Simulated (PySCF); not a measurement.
p-xylylene (C₈H₈), SMILES c1(=C)ccc(cc1)=C.

Geometry optimised at B3LYP-D3(BJ)/def2-SVP.

Two levels are set side by side: TDA-PBE/def2-SVPD (PySCF) and TDA-M06-2X/def2-SVPD (PySCF). Vertical, same geometry. The lowest singlet is HOMO→LUMO+1 56 %, HOMO−1→LUMO 44 % with PBE and HOMO→LUMO 90 % with the other functional; states are paired by order. Differences are taken from unrounded values.

```csv
quantity,TDA-M06-2X
lowest singlet excitation (eV),4.87
lowest triplet excitation (TDA) (eV),2.17
first bright state (f over 0.05) (eV),4.87
its oscillator strength,1.27
```

**Question.** What does TDA-PBE give, and how far is it from TDA-M06-2X? (Estimate from the structure and the level; the computed values follow.)

**Answer.** 
```csv
quantity,TDA-PBE,TDA-PBE minus TDA-M06-2X
lowest singlet excitation (eV),4.00,-0.86
lowest triplet excitation (TDA) (eV),1.87,-0.30
first bright state (f over 0.05) (eV),4.62,-0.25
its oscillator strength,0.90,-0.37
```

Functionals without exact exchange tend to place singlet excitations lower, as here. Differences between two approximate levels are no errors against the true value.

Rough cost on one machine, each run with all the roots and properties that it gave: TDA-M06-2X against TDA-PBE about 8 times.
